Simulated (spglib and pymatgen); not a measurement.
## B₂Ru structure problem

```
CELL_PARAMETERS angstrom
      2.86718     0.00000     0.00000
      0.00000     4.65162     0.00000
      0.00000     0.00000     4.03964
ATOMIC_POSITIONS crystal
  B  0.00000 0.80443 0.36268
  B  0.00000 0.19557 0.36268
  B  0.50000 0.69557 0.63732
  B  0.50000 0.30443 0.63732
  Ru 0.00000 0.00000 0.84671
  Ru 0.50000 0.50000 0.15329
```

Question: Convert this structure to an XYZ file.

Answer: 
```xyz
6
Lattice="2.8672 0.0000 0.0000 0.0000 4.6516 0.0000 0.0000 0.0000 4.0396" Properties=species:S:1:pos:R:3 pbc="T T T"
B      0.0000     3.7419     1.4651
B      0.0000     0.9097     1.4651
B      1.4336     3.2355     2.5745
B      1.4336     1.4161     2.5745
Ru     0.0000     0.0000     3.4204
Ru     1.4336     2.3258     0.6192
```

Structure: Materials Project mp-1077, relaxed with DFT. (spglib and pymatgen; tolerance 0.01 Å.)
